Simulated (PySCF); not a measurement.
C₂H₂F₂OSi (SMILES C#C[Si](O)(F)F), singlet, at a GFN2-xTB geometry; CASSCF(10,9)/STO-3G (PySCF).

Input for PySCF:
```python
from pyscf import gto, scf, mcscf
import numpy

mol = gto.M(
    atom='''
C     2.55644572    0.32816884   -0.87272518
C     1.42749144    0.19738733   -0.48545102
Si   -0.29365630   -0.02320711    0.10216425
O    -0.88824992    1.40830750    0.50445502
F    -0.38864895   -1.04600884    1.32667417
F    -1.21779166   -0.74017287   -0.98710406
H     3.54501995    0.44650884   -1.21133866
H    -1.77348988    1.53422906    0.83832522
''',
    basis='sto-3g',
    verbose=4,
)

mf = scf.RHF(mol)
mf.kernel()
mc = mcscf.CASSCF(mf, 9, 10)
mc.fix_spin_(ss=0.0)
mc.kernel()
occ = numpy.linalg.eigvalsh(mc.fcisolver.make_rdm1(mc.ci, mc.ncas, mc.nelecas))[::-1]
ss = mc.fcisolver.spin_square(mc.ci, mc.ncas, mc.nelecas)[0]
print('natural occupations', occ.round(4), ' <S^2>', round(ss, 4))
```

It wrote (shortened):

```
PySCF version 2.14.0

[INPUT] verbose = 4
[INPUT] num. atoms = 8
[INPUT] num. electrons = 54
[INPUT] charge = 0
[INPUT] spin (= nelec alpha-beta = 2S) = 0
[INPUT] symmetry False subgroup None
[INPUT] Mole.unit = angstrom
[INPUT] Symbol           X                Y                Z      unit          X                Y                Z       unit  Magmom
[...]
nuclear repulsion = 293.282402053478
number of shells = 22
number of NR pGTOs = 108
number of NR cGTOs = 36
basis = sto-3g
ecp = {}

******** <class 'pyscf.scf.hf.RHF'> ********
method = RHF
initial guess = minao
damping factor = 0
level_shift factor = 0
DIIS = <class 'pyscf.scf.diis.CDIIS'>
diis_start_cycle = 1
diis_space = 8
diis_damp = 0
SCF conv_tol = 1e-09
SCF conv_tol_grad = None
SCF max_cycles = 50
direct_scf = True
direct_scf_tol = 1e-13
Set gradient conv threshold to 3.16228e-05
Initial guess from minao.
init E= -632.16206930236
[...]
cycle= 1 E= -631.342363446982  delta_E= 0.82  |g|= 0.568  |ddm|=  3.8
[...]
cycle= 2 E= -631.476362664826  delta_E= -0.134  |g|= 0.12  |ddm|= 1.03
[...]
cycle= 3 E= -631.481601645822  delta_E= -0.00524  |g|= 0.0493  |ddm|= 0.204
[...]
cycle= 4 E= -631.48240929142  delta_E= -0.000808  |g|= 0.0282  |ddm|= 0.0861
[...]
cycle= 5 E= -631.48266881779  delta_E= -0.00026  |g|= 0.00327  |ddm|= 0.0404
[...]
cycle= 6 E= -631.482676051706  delta_E= -7.23e-06  |g|= 0.000778  |ddm|= 0.00846
[...]
cycle= 7 E= -631.482676450528  delta_E= -3.99e-07  |g|= 0.000105  |ddm|= 0.00226
[...]
cycle= 8 E= -631.48267645789  delta_E= -7.36e-09  |g|= 2.74e-05  |ddm|= 0.000271
[...]
cycle= 9 E= -631.482676458676  delta_E= -7.86e-10  |g|= 9.18e-06  |ddm|= 8.75e-05
[...]
Extra cycle  E= -631.482676458762  delta_E= -8.62e-11  |g|= 5.82e-06  |ddm|= 1.9e-05
converged SCF energy = -631.482676458762

******** <class 'pyscf.mcscf.mc1step.CASSCF'> ********
CAS (5e+5e, 9o), ncore = 22, nvir = 5
max_cycle_macro = 50
max_cycle_micro = 4
conv_tol = 1e-07
conv_tol_grad = None
orbital rotation max_stepsize = 0.02
orbital rotation threshold for CI restart = 0.01
augmented hessian ah_max_cycle = 30
augmented hessian ah_conv_tol = 1e-12
augmented hessian ah_linear dependence = 1e-14
augmented hessian ah_level shift = 1e-08
augmented hessian ah_start_tol = 2.5
augmented hessian ah_start_cycle = 3
augmented hessian ah_grad_trust_region = 3
kf_trust_region = 3
kf_interval = 4
ci_response_space = 4
ci_grad_trust_region = 3
with_dep4 0
natorb = False
canonicalization = True
sorting_mo_energy = False
[...]
CASCI E = -631.550166865900  S^2 = 0.0000000
[...]
               |grad[o]|=0.00414  |grad[c]|=0.00666  |ddm|=0.00114  |maxRot[o]|=0.128
macro iter  19 ( 17 JK    4 micro), CASSCF E = -631.618220895260  dE = -5.03242532e-04  S^2 = 0.0000000
               |grad[o]|=0.00328  |grad[c]|=0.00906  |ddm|=0.00253  |maxRot[o]|=0.0764
macro iter  20 (  7 JK    2 micro), CASSCF E = -631.618716940766  dE = -4.96045506e-04  S^2 = 0.0000000
               |grad[o]|=0.00294  |grad[c]|=0.00111  |ddm|=0.000958  |maxRot[o]|=0.0698
macro iter  21 (  7 JK    2 micro), CASSCF E = -631.619168410749  dE = -4.51469983e-04  S^2 = 0.0000000
               |grad[o]|=0.00263  |grad[c]|=0.00163  |ddm|=0.00094  |maxRot[o]|=0.0698
macro iter  22 (  7 JK    2 micro), CASSCF E = -631.619541740056  dE = -3.73329308e-04  S^2 = 0.0000000
               |grad[o]|=0.00227  |grad[c]|=0.00298  |ddm|=0.000893  |maxRot[o]|=0.0698
macro iter  23 (  7 JK    2 micro), CASSCF E = -631.619808366418  dE = -2.66626361e-04  S^2 = 0.0000000
               |grad[o]|=0.00182  |grad[c]|=0.0042  |ddm|=0.000816  |maxRot[o]|=0.0699
macro iter  24 (  7 JK    2 micro), CASSCF E = -631.619947378364  dE = -1.39011946e-04  S^2 = 0.0000000
               |grad[o]|=0.00125  |grad[c]|=0.00496  |ddm|=0.000718  |maxRot[o]|=0.0699
macro iter  25 (  4 JK    1 micro), CASSCF E = -631.619965574532  dE = -1.81961686e-05  S^2 = 0.0000000
               |grad[o]|=0.000561  |grad[c]|=0.00172  |ddm|=0.000247  |maxRot[o]|=0.0343
macro iter  26 (  7 JK    2 micro), CASSCF E = -631.619966123549  dE = -5.49016249e-07  S^2 = 0.0000000
               |grad[o]|=0.000166  |grad[c]|=0.000211  |ddm|=0.000165  |maxRot[o]|=0.0027
macro iter  27 (  3 JK    1 micro), CASSCF E = -631.619966358547  dE = -2.34998197e-07  S^2 = 0.0000000
               |grad[o]|=4.3e-05  |grad[c]|=0.000386  |ddm|=5.49e-05  |maxRot[o]|=0.00501
macro iter  28 (  3 JK    1 micro), CASSCF E = -631.619966440276  dE = -8.17290129e-08  S^2 = 0.0000000
               |grad[o]|=5.48e-05  |grad[c]|=0.000243  |ddm|=4.2e-05  |maxRot[o]|=0.00232
1-step CASSCF converged in  28 macro (434 JK  90 micro) steps
CASSCF canonicalization
Density matrix diagonal elements [1.98279927 1.9857224  1.99671189 1.92206416 1.92210287 0.07818309
 0.07638497 0.01944707 0.01658429]
CASSCF energy = -631.619966440276
CASCI E = -631.619966440276  E(CI) = -22.3195579715397  S^2 = 0.0000000
natural occupations [1.9968 1.9863 1.9829 1.922  1.9218 0.0785 0.0782 0.02   0.0137]  <S^2> 0.0
```
